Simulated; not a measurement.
**How fast states decay through LiCdBr3**

A new crystal, LiCdBr3: structure, gap and complex bands. It is built by putting Cd for Pb, Li for Cs in the CsPbBr3 structure of space group Pm-3m, with the volume rescaled by atomic radii. The parent structure comes from the Materials Project.

Program: an electronic-structure code. Level of theory: r2SCAN DFT, plane waves, PAW files, in the first sound run; inputs show where later runs differ. Results are calculated unless marked as measured.

Most raw output is cut from this account.

The structure was built from a prototype and need not be the compound's stable phase.

**1. The structure**

The structure is cubic, space group Pm-3m (No. 221). The conventional cell has a = 5.296 Å, b = 5.296 Å, c = 5.296 Å, α = 90.00°, β = 90.00°, γ = 90.00°. Li has 12 Br at 3.74 Å nearest. Cd has 6 Br at 2.65 Å nearest. Nearest to Br lie 2 Cd at 2.65 Å. It derives from CsPbBr3. Cd for Pb, Li for Cs in the CsPbBr3 structure of space group Pm-3m. Farther neighbours and most contacts between anions are not listed.

**2. Relaxing the new crystal**

The substituted atoms don't fit the parent's cell, so cell and atoms relax together. A small smearing keeps the run stable in case the gap closes on the way.

Input file input.yaml:

```yaml
crystal:
  lattice:
    - [5.2961978849, 0.0, 0.0]
    - [0.0, 5.2961978849, 0.0]
    - [0.0, 0.0, 5.2961978849]
  atoms:
    - { symbol: Li, position: [0.0, 0.0, 0.0] }
    - { symbol: Cd, position: [0.5, 0.5, 0.5] }
    - { symbol: Br, position: [0.5, 0.5, 0.0] }
    - { symbol: Br, position: [0.5, 0.0, 0.5] }
    - { symbol: Br, position: [0.0, 0.5, 0.5] }
kpoints:
  mp_grid: { grid: [4, 4, 4] }
scf:
  occupations: { method: gaussian, width: 0.03 }
hamiltonian:
  xc: r2scan
output:
  forces: true
  stress: true
relax:
  f_tol: 0.02
  max_steps: 60
  cell: {}
```

Launch:

```bash
> dft run input.yaml --threads 2 --pin off --max-ram 4096MiB --backend cpu --events-out ev --progress --plain --runs-dir out
```

It took 11 s on 2 threads of Arm Neoverse V2, shared host; peak memory 0.68 GiB; 21 s of CPU time.

Step by step:

```csv
step,energy less that of the first step (eV),largest force component (eV/Å),pressure (GPa),volume (Å³)
1,0.0000,0.0000,3.25,148.56
2,-0.1261,0.0000,-0.24,163.87
3,-0.1273,0.0000,-0.04,162.72
4*,-0.1302,0.0000,-0.03,162.72
```

Relaxation steps marked * repeat the geometry before them on a plane-wave basis chosen anew for their cell, so energy and pressure can jump there.

The run keeps the 48 symmetry operations that it works with, so distortions that break them were not tested.

```csv
"conventional cell, symmetrised",before,after,change
a (Å),5.296,5.459,+3.1 %
b (Å),5.296,5.459,+3.1 %
c (Å),5.296,5.459,+3.1 %
volume (Å³/atom),29.71,32.54,+9.5 %
```

Final coordinates:

```xyz
5
Lattice="5.4594 0.0000 0.0000 0.0000 5.4594 0.0000 0.0000 0.0000 5.4594" Properties=species:S:1:pos:R:3 pbc="T T T"
Li    0.0000    0.0000    0.0000
Cd    2.7297    2.7297    2.7297
Br    2.7297    2.7297    0.0000
Br    2.7297    0.0000    2.7297
Br    0.0000    2.7297    2.7297
```

Numbers from this step:

```
free energy  : -16856.9991 eV
Fermi energy : 2.453 eV
pressure     : -0.02777 GPa
```

The largest force component on a free atom ends at 6.4e-30 eV/Å.

**3. The bulk crystal and its band edges**

The energy window and the wavevectors of the next steps follow from the band edges, so these are searched first, off the mesh as well.

Input file input.yaml:

```yaml
crystal:
  lattice:
    - [5.4593862783, 0.0, 0.0]
    - [0.0, 5.4593862783, 0.0]
    - [0.0, 0.0, 5.4593862783]
  atoms:
    - { symbol: Li, position: [0.0, 0.0, 0.0] }
    - { symbol: Cd, position: [0.5, 0.5, 0.5] }
    - { symbol: Br, position: [0.5, 0.5, 0.0] }
    - { symbol: Br, position: [0.5, 0.0, 0.5] }
    - { symbol: Br, position: [0.0, 0.5, 0.5] }
kpoints:
  mp_grid: { grid: [4, 4, 4] }
  band_path: { path: [VBM, CBM], npoints: 30 }
scf:
  occupations: { method: fixed }
hamiltonian:
  xc: r2scan
output:
  eigenvalues: true
  write_potential: true
  write_density: true
  volumetric_format: npy
  elf: true
```

The job ended after 12 s (2 threads; peak memory 0.6 GiB; 23 s of CPU time).

This step gave:

```yaml
fermi_energy: 1.698 eV
gap_on_the_k_mesh: 1.510 eV
gap_on_path: 1.510 eV, by band count; negative where bands overlap
direct_gap_on_path: 2.100 eV
edge_places_on_path: 0, 0.9967 1/A along the path
```

The electronic bands at the labelled points (eV, zero at the Fermi level (highest filled level under fixed occupations); v1 is the highest filled band, c1 the lowest empty one):

```csv
point,v4,v3,v2,v1,c1,c2,c3,c4
VBM,-0.04,-0.04,0.00,0.00,4.50,6.22,6.22,6.22
halfway,-1.22,-0.42,-0.33,-0.33,3.98,5.10,6.22,7.42
CBM,-0.75,-0.59,-0.59,-0.59,1.51,3.78,7.73,7.73
```

Electrostatic potential energy in the ac plane at fractional y = 0.500, with atoms of Cd and Br within 0.2 Å of it. With pseudopotentials it is smooth inside the atoms' cores, unlike the true potential.

Ten even steps from '0' (-71 eV) to '9' (8 eV), each cell a mean:
```
999997100489999
999998534799999
999999888999999
999999999999999
899999878899998
358998666789974
016987655689840
006987545679830
037997656689851
679998777899987
999999988999999
999999999999999
999999766899999
999997301599999
999996000389999
```
Columns run along a (5.5 Å; values clipped at the 3rd and 97th percentile), rows up along c (5.5 Å). Atoms in or near the plane, at fractional coordinates: Cd at (0.50, 0.50), Br at (0.50, 0.00), Br at (0.00, 0.50).

Valence density in the ac plane at fractional y = 0.500, with atoms of Cd and Br within 0.2 Å of it. It is the smooth field of the valence electrons, not physical close to the nuclei.

Ten steps, logarithmic in the rise over the least value, from '_' (0 e/Å³) to '@' (23 e/Å³), each cell a mean:
```
________..----::----::..______
________..::--------..________
__________..::::::::..________
....________........________..
::::..____..::--::..____....::
----::....::++****==....::----
::----::..==##@@%%**::..::----
..----::::==%%@@@@**--..::--::
------....--**%%##++::..::----
----::..__..--====::..__..::--
......______..::....______....
__________....::::..__________
________..::------::..________
________..----------::..______
________..----..::--::..______
```
Columns run along a (5.5 Å), rows up along c (5.5 Å). Atoms in or near the plane, at fractional coordinates: Cd at (0.50, 0.50), Br at (0.50, 0.00), Br at (0.00, 0.50).

ELF in the ac plane at fractional y = 0.500, with atoms of Cd and Br within 0.2 Å of it. It is the smooth field of the valence electrons, not physical close to the nuclei.

Ten even steps from '_' (0.01) to '@' (0.87), each cell a mean:
```
____..**@@@@++__::%%@@%%--____
______--##@@@@##%%@@%%++..____
==::____--**%%%%%%##++..__..--
%%##--____::------::..__..++%%
@@@@##--__....::::..__..++%%@@
%%@@@@++..::==++++--..::##@@%%
__++@@**..--**%%##++::--%%%%::
__--@@**..--**@@%%++::--%%##__
==##@@**..::++****==..--%%@@++
@@@@%%==....::----::..::**@@@@
@@%%++..__..........____--##@@
**==..__..==******++--____--**
::____..++%%@@@@@@@@##--____..
______==%%@@##--++@@@@##::____
____::**@@@@==____%%@@%%==____
```
Columns run along a (5.5 Å), rows up along c (5.5 Å). Atoms in or near the plane, at fractional coordinates: Cd at (0.50, 0.50), Br at (0.50, 0.00), Br at (0.00, 0.50).

The searched edges give 1.51 eV, as on the mesh.

**4. Complex bands, plane (110), k-mesh 6×6×6**

This step: r2SCAN DFT, plane waves, PAW files; complex bands by layer matching along the plane's normal.

The same crystal is laid in a cell whose first two vectors span the (110) plane (indices of the standard conventional cell, whose axes can be ordered otherwise than in the bulk input). At fixed energy and wavevector in the plane the solver finds all kz, real and complex. A few wavevectors are listed, (0, 0) and (-0.5, 0) in units of the plane's reciprocal vectors; the slowest state needn't be among them.

Input file input.yaml:

```yaml
crystal:
  lattice:
    - [5.459386278, 0.0, 0.0]
    - [0.0, 7.720738117, 0.0]
    - [0.0, 3.860369059, 3.860369059]
  atoms:
    - { symbol: Li, position: [0.0, 0.0, 0.0] }
    - { symbol: Cd, position: [0.5, 0.5, 0.0] }
    - { symbol: Br, position: [0.0, 0.5, 0.0] }
    - { symbol: Br, position: [0.5, 0.0, 0.5] }
    - { symbol: Br, position: [0.5, 0.5, 0.5] }
kpoints:
  mp_grid: { grid: [6, 6, 6] }
scf:
  occupations: { method: fixed }
hamiltonian:
  xc: r2scan
output:
  eigenvalues: true
  transmission:
    leads: [[0, 0]]
    kpoints: [[0.0, 0.0], [-0.5, 0.0]]
    e_range: [-1.0, 2.51]
    de: 0.07
```

It took 2.7 min on 2 threads; peak memory 1.6 GiB.

Numbers from this step:

| Item | Value |
| --- | --- |
| free energy | -16856.9996 eV |
| gap on the k-mesh | 1.511 eV |
| level to which the leads are filled | 0.7553 eV from the Fermi level |
| decay constant at the filling level, zone centre | 0.1651 Å⁻¹ |
| decay constant at the filling level, slowest listed point | 0.1651 Å⁻¹ |

K parallel (0, 0); values up to 1.5 1/Å, a degenerate pair printed once or twice; energies at which all values exceed this have no row. The Im kz of the slowest decaying states by energy, zero at the highest filled level on the SCF mesh:

```csv
energy (eV),decay 1 (Å⁻¹),decay 2 (Å⁻¹),decay 3 (Å⁻¹),decay 4 (Å⁻¹)
-1.0000,0.138,0.220,0.317,0.367
-0.7200,0.112,0.198,0.208,0.588
-0.5100,0.075,0.259,0.286,0.453
-0.2300,0.141,0.379,0.514,0.586
-0.0200,0.102,0.163,0.417,0.617
0.2600,0.159,0.175,0.317,0.446
0.4700,0.175,0.202,0.391,0.457
0.7500,0.165,0.241,0.457,0.463
1.0300,0.142,0.269,0.462,0.503
1.2400,0.112,0.285,0.457,0.529
1.5200,0.302,0.447,0.557,0.630
1.7300,0.312,0.435,0.573,0.626
2.0100,0.322,0.417,0.590,0.620
2.2200,0.328,0.399,0.600,0.614
2.5000,0.334,0.371,0.606,0.610
```

K parallel (0, 0). Table of Re kz of states that move upwards by energy, zero at the highest filled level on the SCF mesh:

```csv
energy (eV),channel 1 (Å⁻¹),channel 2 (Å⁻¹),channel 3 (Å⁻¹),channel 4 (Å⁻¹)
-1.0000,-0.380,-0.196,-,-
-0.7200,-0.355,-0.109,0.269,-
-0.5100,0.249,0.533,-,-
-0.2300,0.520,0.657,-,-
-0.0200,0.779,-,-,-
0.2600,-,-,-,-
0.4700,-,-,-,-
0.7500,-,-,-,-
1.0300,-,-,-,-
1.2400,-,-,-,-
1.5200,0.0222,-,-,-
1.7300,0.110,-,-,-
2.0100,0.174,-,-,-
2.2200,0.213,-,-,-
2.5000,0.261,-,-,-
```

K parallel (-0.5, 0); values up to 1.5 1/Å, a degenerate pair printed once or twice; energies at which all values exceed this have no row. The Im kz of the slowest decaying states by energy, zero at the highest filled level on the SCF mesh:

```csv
energy (eV),decay 1 (Å⁻¹),decay 2 (Å⁻¹),decay 3 (Å⁻¹),decay 4 (Å⁻¹)
-1.00,0.00552,0.129,0.394,0.812
-0.86,0.0960,0.316,0.812,1.19
-0.65,0.0806,0.810,1.16,1.19
-0.44,0.197,0.804,1.14,1.16
-0.30,0.244,0.800,1.12,1.13
-0.16,0.277,0.794,1.11,1.11
-0.02,0.0854,0.0857,0.126,0.302
0.05,0.0628,0.113,0.166,0.181
0.26,0.135,0.256,0.285,0.317
0.40,0.163,0.316,0.334,0.353
0.54,0.186,0.364,0.365,0.373
0.75,0.212,0.378,0.418,0.429
0.96,0.233,0.389,0.452,0.483
1.10,0.245,0.395,0.470,0.516
1.24,0.255,0.399,0.485,0.537
1.45,0.268,0.404,0.503,0.559
1.66,0.278,0.407,0.516,0.578
1.80,0.284,0.408,0.523,0.588
1.94,0.289,0.408,0.527,0.597
2.15,0.295,0.407,0.530,0.609
2.36,0.299,0.404,0.528,0.609
2.50,0.301,0.401,0.524,0.598
```

At the listed wavevectors the last open channel is at -0.02 eV and the next at +1.52 eV on the grid. At +0.75 eV, the grid energy nearest the filling level (the middle of the gap on the SCF mesh), the slowest state at the listed wavevectors decays with κ = 0.165 Å⁻¹, its amplitude falling by e over 6.1 Å. Through 1 nm of this crystal that state's transmission falls by exp(−2 × 0.165 Å⁻¹ × 10 Å) = 0.037.

**5. Decay over the two-dimensional zone**

The listed points could miss the slowest state, so one energy near mid-gap is solved on a mesh of 6×6.

input.yaml, as its differences from that of step 4:

```diff
@@ -19,6 +19,2 @@
   eigenvalues: true
-  transmission:
-    leads: [[0, 0]]
-    kpoints: [[0.0, 0.0], [-0.5, 0.0]]
-    e_range: [-1.0, 2.51]
-    de: 0.07
+  transmission: { leads: [[0, 0]], kmesh: [6, 6], e_range: [0.76, 0.77], de: 0.05 }
```

Wall time 2 min (2 threads); peak memory 1.9 GiB.

This step gave:

```
least decay constant on the mesh : 0.1645 Å⁻¹
```

Slowest decay constant (1/Å; 0 where a channel is open) over k1 and k2. At 0.7600 eV from the Fermi level.

Values, 6 rows by 6 columns:
```
0.323 0.269 0.254 0.237 0.254 0.269
0.258 0.237 0.244 0.196 0.244 0.237
0.214 0.224 0.238 0.165 0.238 0.224
0.258 0.237 0.244 0.196 0.244 0.237
0.323 0.269 0.254 0.237 0.254 0.269
0.355 0.314 0.262 0.256 0.262 0.314
```
Columns: k1 (b1) from -0.5 to 0.333; rows upwards: k2 (b2) from -0.5 to 0.333.

The least value on the mesh is 0.165 Å⁻¹ at +0.76 eV. At that energy the listed points give about 0.164 Å⁻¹ by interpolation, so the mesh holds no clearly slower state.

**6. Complex bands, plane (001), k-mesh 4×4×4**

The same for the (001) plane, at (0, 0) and (-0.5, -0.5), to see how the decay depends on direction.

Input file input.yaml:

```yaml
crystal:
  lattice:
    - [5.459386278, 0.0, 0.0]
    - [0.0, 5.459386278, 0.0]
    - [0.0, 0.0, 5.459386278]
  atoms:
    - { symbol: Li, position: [0.0, 0.0, 0.0] }
    - { symbol: Cd, position: [0.5, 0.5, 0.5] }
    - { symbol: Br, position: [0.5, 0.5, 0.0] }
    - { symbol: Br, position: [0.5, 0.0, 0.5] }
    - { symbol: Br, position: [0.0, 0.5, 0.5] }
kpoints:
  mp_grid: { grid: [4, 4, 4] }
scf:
  occupations: { method: fixed }
hamiltonian:
  xc: r2scan
output:
  eigenvalues: true
  transmission:
    leads: [[0, 0]]
    kpoints: [[0.0, 0.0], [-0.5, -0.5]]
    e_range: [-1.0, 2.51]
    de: 0.07
```

Wall time 58 s (2 threads); peak memory 1.3 GiB; 1.9 min of CPU time.

A gap read on the k-mesh alone can miss the band edges.

This step gave:

```
free energy                                               : -16856.9991 eV
gap on the k-mesh                                         : 1.510 eV
level to which the leads are filled                       : 0.7551 eV from the Fermi level
decay constant at the filling level, zone centre          : 0.1715 Å⁻¹
decay constant at the filling level, slowest listed point : 0.1715 Å⁻¹
```

K parallel (0, 0); values up to 1.5 1/Å, a degenerate pair printed once or twice; energies at which all values exceed this have no row. Table of Im kz of the slowest decaying states by energy, zero at the highest filled level on the SCF mesh:

```csv
energy (eV),decay 1 (Å⁻¹),decay 2 (Å⁻¹),decay 3 (Å⁻¹),decay 4 (Å⁻¹)
-1.00,0.241,0.583,0.736,1.47
-0.86,0.575,0.624,1.46,-
-0.65,0.201,0.257,0.563,1.45
-0.44,0.109,0.280,0.390,0.553
-0.30,0.143,0.356,0.439,0.547
-0.16,0.163,0.409,0.474,0.541
-0.02,0.176,0.451,0.501,0.535
0.05,0.180,0.469,0.512,0.532
0.26,0.187,0.515,0.523,0.539
0.40,0.186,0.517,0.541,0.553
0.54,0.183,0.511,0.563,0.564
0.75,0.172,0.502,0.578,0.592
0.96,0.153,0.491,0.588,0.618
1.10,0.136,0.484,0.593,0.632
1.24,0.113,0.476,0.597,0.646
1.45,0.0550,0.463,0.601,0.664
1.66,0.449,0.604,0.680,0.916
1.80,0.439,0.605,0.689,0.916
1.94,0.428,0.605,0.698,0.914
2.15,0.409,0.604,0.710,0.911
2.36,0.388,0.602,0.721,0.907
2.50,0.372,0.600,0.727,0.903
```

K parallel (-0.5, -0.5); values up to 1.5 1/Å, a degenerate pair printed once or twice; energies at which all values exceed this have no row. Im kz of the slowest decaying states against energy, zero at the highest filled level on the SCF mesh:

```csv
energy (eV),decay 1 (Å⁻¹),decay 2 (Å⁻¹),decay 3 (Å⁻¹),decay 4 (Å⁻¹)
-1.0000,0.0400,0.699,0.906,1.15
-0.7200,0.718,0.896,1.07,1.08
-0.5100,0.726,0.888,0.992,1.00
-0.2300,0.729,0.804,0.832,0.877
-0.0200,0.0710,0.307,0.454,0.728
0.2600,0.128,0.240,0.722,0.823
0.4700,0.168,0.301,0.715,0.847
0.7500,0.208,0.358,0.703,0.834
1.0300,0.238,0.399,0.688,0.821
1.2400,0.256,0.422,0.675,0.811
1.5200,0.277,0.446,0.654,0.797
1.7300,0.290,0.460,0.637,0.785
2.0100,0.305,0.474,0.612,0.770
2.2200,0.314,0.481,0.591,0.758
2.5000,0.325,0.487,0.560,0.741
```

At the listed wavevectors the last open channel is at -0.02 eV and the next at +1.52 eV on the grid. At +0.75 eV, the grid energy nearest the filling level (the middle of the gap on the SCF mesh), the slowest state at the listed wavevectors decays with κ = 0.172 Å⁻¹, its amplitude falling by e over 5.8 Å; the first such run, plane (110), gave 0.165 Å⁻¹.

[end of part 1 of 2]

[Logs are printed without paths, hosts, clocks, repeated set-up lines and the standing remarks that a program may print on its own settings, such as how far it seeks lower states.]

[Hosts, paths, dates, database ids (printed as entryN), source tags and the programs' standing remarks are cut or masked in the printed files.]

[New means built here by substitution; the compound itself may be known and measured.]
